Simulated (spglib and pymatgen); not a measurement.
Space group Pnma (No. 62); a = 9.7469 Å, b = 7.6167 Å, c = 13.4492 Å, α = β = γ = 90.00°

| atom | site | symmetry | x | y | z |
|---|---|---|---|---|---|
| Rb | 4c | .m. | 0.4817 | 0.2500 | 0.3272 |
| Rb | 4c | .m. | 0.1217 | 0.2500 | 0.5787 |
| Zn | 4c | .m. | 0.2252 | 0.2500 | 0.9230 |
| Br | 4c | .m. | 0.3150 | 0.2500 | 0.0912 |
| Br | 8d | 1 | 0.1773 | 0.0063 | 0.3463 |
| Br | 4c | .m. | 0.0197 | 0.7500 | 0.0882 |

The cell is strained by -3 % along [001]; perpendicular directions and fractional coordinates are kept.

Q: Which space group has the crystal after this change?

A: Orthorhombic, point group mmm (order 8, from 8), Pearson symbol oP28. Sites in one of the equivalent settings:

Space group Pnma (No. 62); a = 9.747 Å, b = 7.617 Å, c = 13.046 Å, α = 90.00°, β = 90.00°, γ = 90.00°

| atom | site | symmetry | x | y | z |
|---|---|---|---|---|---|
| Rb | 4c | .m. | 0.4817 | 0.2500 | 0.3272 |
| Rb | 4c | .m. | 0.1217 | 0.2500 | 0.5787 |
| Zn | 4c | .m. | 0.2252 | 0.2500 | 0.9230 |
| Br | 4c | .m. | 0.3150 | 0.2500 | 0.0912 |
| Br | 8d | 1 | 0.1773 | 0.0063 | 0.3463 |
| Br | 4c | .m. | 0.0197 | 0.7500 | 0.0882 |

The structure is the DFT-relaxed one (GGA, GGA+U or r2SCAN) of Materials Project entry mp-570168. (spglib and pymatgen; tolerance 0.01 Å.)
